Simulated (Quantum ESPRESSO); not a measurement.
Quantum ESPRESSO run on Li3N (P6mm, 4 atoms in the cell): relaxation of the atoms.

Method: PBE, PseudoDojo standard norm-conserving (PBE) pseudopotentials (plane waves; Quantum ESPRESSO).

This input was run:

```fortran
&control
  calculation = 'relax'
  prefix = 'run'
  outdir = './out'
  pseudo_dir = './'
  verbosity = 'high'
  forc_conv_thr = 7.8e-03
/
&system
  ibrav = 0
  nat = 4
  ntyp = 2
  ecutwfc = 85
  occupations = 'smearing'
  smearing = 'fermi-dirac'
  degauss = 0.000734986
/
&electrons
  conv_thr = 1.0d-10
  mixing_beta = 0.3
/
&ions
/
ATOMIC_SPECIES
Li     6.9400  Li.upf
N     14.0070  N.upf
CELL_PARAMETERS bohr
   3.43150656    -5.94354370     0.00000000
   3.43150656     5.94354370     0.00000000
   0.00000000     0.00000000     7.27667390
ATOMIC_POSITIONS angstrom
Li    1.81587507    1.04839596    0.00000000
Li    1.81587507   -1.04839596    0.00000000
Li    0.00000000    0.00000000    2.07532322
N     0.00000000    0.00000000    0.00000000
K_POINTS automatic
8 8 7  0 0 0
```

Output (repeated stretches shortened):

```
     Self-consistent Calculation

     iteration #  1     ecut=    85.00 Ry     beta= 0.30

---- Real-time Memory Report at c_bands before calling an iterative solver
            82 MiB given to the printing process from OS
            52 MiB allocation reported by mallinfo(arena+hblkhd)
------------------

     total energy              =     -63.87948257 Ry
     estimated scf accuracy    <       1.19205556 Ry

     iteration #  2     ecut=    85.00 Ry     beta= 0.30

---- Real-time Memory Report at c_bands before calling an iterative solver
            95 MiB given to the printing process from OS
   [... lines left out ...]

---- Real-time Memory Report at c_bands before calling an iterative solver
           103 MiB given to the printing process from OS
            68 MiB allocation reported by mallinfo(arena+hblkhd)
------------------

     total energy              =     -64.07975464 Ry
     estimated scf accuracy    <          1.3E-09 Ry

     iteration # 12     ecut=    85.00 Ry     beta= 0.30

---- Real-time Memory Report at c_bands before calling an iterative solver
           103 MiB given to the printing process from OS
            68 MiB allocation reported by mallinfo(arena+hblkhd)
------------------
     End of self-consistent calculation

     the Fermi energy is     2.8196 ev

!    total energy              =     -64.07975464 Ry
     estimated scf accuracy    <          8.5E-11 Ry
     smearing contrib. (-TS)   =       0.00000000 Ry
     internal energy E=F+TS    =     -64.07975464 Ry

     convergence has been achieved in  12 iterations

     Forces acting on atoms (cartesian axes, Ry/au):

     atom    1 type  1   force =     0.00000000    0.00000000    0.00753995
     atom    2 type  1   force =    -0.00000000    0.00000000    0.00753995
     atom    3 type  1   force =     0.00000000    0.00000000   -0.05599652
     atom    4 type  2   force =     0.00000000    0.00000000    0.04091661

     Total force =     0.070168     Total SCF correction =     0.000005

     BFGS Geometry Optimization
   [... lines left out ...]
     the Fermi energy is     2.5421 ev
!    total energy              =     -64.08740061 Ry
     Total force =     0.001430     Total SCF correction =     0.000002
     bfgs converged in   7 scf cycles and   6 bfgs steps
     Final energy             =     -64.0874006124 Ry
   [... lines left out ...]

     File ./out/run.bfgs deleted, as requested
Begin final coordinates

ATOMIC_POSITIONS (angstrom)
Li               1.8158750700        1.0483959600        0.0375531823
Li               1.8158750700       -1.0483959600        0.0375531823
Li               0.0000000000        0.0000000000        1.9611675518
N                0.0000000000        0.0000000000        0.0390493035
End final coordinates

   JOB DONE.
```

The run converged. 

Summary of the result:
Free energy E − TS: -871.9535 eV
Top of the valence band (on the code's own zero): 2.32 eV
Gap on the k-point mesh: 1.10 eV
Largest force (vector length): 0.027 eV/Å
Relaxation steps: 6

The starting cell has typed, rounded lattice constants, without a prior relaxation at this level. Its lattice was rescaled by up to half a per cent. For this run, on top of that: one atom moved by 0.15 angstrom. The relaxation keeps the symmetry of its start, so its end need not be a minimum.

Cost on one core of a shared machine: roughly 2 min.
